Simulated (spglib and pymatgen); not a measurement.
# HfTaB4 in P6/mmm

Space group P6/mmm (No. 191); a = b = 3.1141 Å, c = 6.7678 Å, α = β = 90.00°, γ = 120.00°

```csv
atom,site,symmetry,x,y,z
Hf,1a,6/mmm,0.0000,0.0000,0.0000
Ta,1b,6/mmm,0.0000,0.0000,0.5000
B,4h,3m.,0.3333,0.6667,0.2556
```

Question: Describe the stacking of atomic layers parallel to (100) and the surface mesh of an ideal cut.

Answer: Surface mesh 3.114 Å × 6.768 Å, angle 90.0°, area 21.08 Å². The stacking repeats (up to a lateral shift) every 2.697 Å. Layers (atoms within 0.1 Å grouped), per mesh:

| layer | height (Å) | atoms | gap to next (Å) |
|---|---|---|---|
| 1 | 0.00 | B2 | 0.90 |
| 2 | 0.90 | Hf Ta | 0.90 |
| 3 | 1.80 | B2 | 0.90 |

Structure: Materials Project mp-1224283, relaxed with DFT. Worked out with spglib and pymatgen to 0.01 Å.
